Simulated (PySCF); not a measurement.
Gas-phase reaction: 3 TiCl₄.H₂O + 2 O₃ ⇌ 3 TiOCl₂ + 6 HOCl

Energies from PySCF (xtb for GFN2), thermal terms from the rigid-rotor harmonic-oscillator model, ideal gas at 1 bar. S°(298 K) at PBE0/def2-TZVP differs from the NASA 1993 table for TiOCl₂ (+10 J/mol/K); whether the harmonic model or the table's entry is off was not settled. † marks an energy on the PBE0/def2-TZVP geometry and frequencies; other levels use their own. CCSD(T) freezes the core. 6-31G* has spherical d functions here. All species are closed-shell singlets. B3LYP is the form with VWN-RPA correlation. Adducts (TiCl₄.H₂O) have no counterpoise correction, and HF, PBE, BLYP, B3LYP and PBE0 lack dispersion. TiCl₄.H₂O: computed as isolated molecules; such fragments, hydroxides, amides, oligomers or adducts are transient or little studied in the gas. CCSD(T) isn't extrapolated to the basis-set limit. The harmonic model lacks anharmonicity and excited electronic states, which grow with temperature; levels with a mode under 35 cm⁻¹ are left out. Strong static correlation: O₃. Soft modes under 120 cm⁻¹ make the harmonic entropy rough for TiCl₄.H₂O, TiOCl₂. Warning, large T1 diagnostic: O₃, TiCl₄.H₂O, TiOCl₂ (CCSD(T)/def2-SVP†). Warning, point group unlike the PBE0 one: TiOCl₂ (GFN2-xTB).

```
level               ΔE electronic, kJ  ΔH°(298 K), kJ  ΔS°(298 K), J/K  ΔG°(2500 K), kJ
------------------  -----------------  --------------  ---------------  ---------------
B3LYP/def2-TZVP†                  524             499              656             -941
BLYP/def2-TZVP†                   561             537              656             -904
CCSD(T)/def2-SVP†                 666             641              656             -799
GFN2-xTB                          914             894              593             -380
HF/6-31G*                         261             237              631            -1135
HF/def2-TZVP†                     322             297              656            -1144
PBE0/def2-SVP†                    715             691              656             -750
ωB97X-V/def2-TZVP†                533             508              656             -933
```
ΔH° is lowest at HF/6-31G* and highest at GFN2-xTB. No reference value is set beside these.
